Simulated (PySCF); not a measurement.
A structure optimised at PBE0-D3(BJ)/def2-SVP, used in a PySCF frequency run:

```
Ge
H 1 1.5413
H 1 1.5413 2 107.67
H 1 1.5413 2 107.67 3 -115.83
Zn 1 2.3820 2 111.22 4 -122.08
Br 5 2.2556 2 153.95 1 180.00
```
Charge 0, spin multiplicity 1.

Write its SMILES, formula and point group.

[GeH3][Zn][Br], BrGeH₃Zn, C3v

What are its rotational constants (standard atomic weights)?

80.952, 0.59606, 0.59606 GHz
